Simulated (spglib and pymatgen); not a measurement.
Film: AlPt3, P4/mbm (No. 127), a = b = 5.5344 Å, c = 3.9417 Å, α = β = γ = 90.00°.

Substrate: GaAs, F-43m (No. 216), a = b = c = 5.7502 Å, α = β = γ = 90.00°; face (110).

Q: How well do low-index faces of AlPt3 match GaAs (110)? Give a small common cell within about 3 % in length and 1 % in angle.

A: One answer among several that fit: lattice matching after Zur and McGill, cells up to 250 Å², about 3 % in length and 1 % in angle, strain as put on the film; geometry alone, chemistry at the interface ignored.

```csv
film face,film meshes,substrate meshes,area (Å²),side 1 (Å),side 2 (Å),angle (°),strain 1 (%),strain 2 (%)
(001),none,–,–,–,–,–,–,–
(100),9,8,187.0,11.50,16.26,90.0,-2.1,-2.7
(110),none,–,–,–,–,–,–,–
(101),none,–,–,–,–,–,–,–
```

GaAs: Coordinates from mp-2534 of the Materials Project (computed, not measured).

Coordinates from mp-1079182 of the Materials Project (computed, not measured). (spglib and pymatgen; tolerance 0.01 Å.)
